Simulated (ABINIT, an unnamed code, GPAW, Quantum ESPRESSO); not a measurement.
**Code comparison for NaPt (P1, 2 atoms in the cell)**

Self-consistent single point.

```xyz
2
Lattice="2.8510 0.0000 0.0000 -1.4255 2.4690 0.0000 0.0000 0.0000 4.8898" Properties=species:S:1:pos:R:3 pbc="T T T"
Na     1.3681     0.9046     2.4435
Pt     0.0574     1.5644     0.0014
```

Shared settings, as the unnamed code writes them: kpoints.mp_grid.grid = 5 5 3; scf.occupations.method = gaussian; scf.occupations.width = 0.05 eV. Potentials and cutoffs stand in the table.

```csv
code,model,pressure (GPa),largest force (eV/Å),cutoff
unnamed code,"PBEsol, PAW files made with PBE",-3.89,0.141,default
GPAW,"PBEsol, GPAW PAW datasets PBEsol (made by gpaw-setup)",-3.54,0.141,850 eV
Quantum ESPRESSO,"PBEsol, GBRV 1.5 ultrasoft (PBESOL) pseudopotentials",-4.25,0.144,40 Ry
ABINIT,"PBEsol, PAW (JTH v2.0 PBE PAW, files made for PBE)",-3.78,0.145,30 Ha
```

On the unnamed code's run: spin-orbit coupling is off. Spin polarisation is off.

The spread over the programs that give each value: pressure within 0.71 GPa; largest force within 0.004 eV/Å.

The unnamed code's pressure is given at a fixed set of plane waves, as the other plane-wave codes print theirs.

On the base mesh (11 11 6) the same programs gave: the unnamed code pressure -4.50 GPa; Quantum ESPRESSO pressure -4.85 GPa; ABINIT pressure -4.37 GPa; GPAW pressure -4.15 GPa.

The values differ from the base mesh's, so the mesh still matters here: the table compares the programs at equal settings.

The starting cell comes from a database of computed structures (which also holds hypothetical and non-ambient phases and stackings), without a prior relaxation at this level. Its atoms were displaced at random from the sites of space group no. 187.

Left out of this page: CP2K (unsound by tests on forces, stress, charge or solver warnings); Elk (not drawn, or without a comparable value).

Keys are those of the unnamed code.
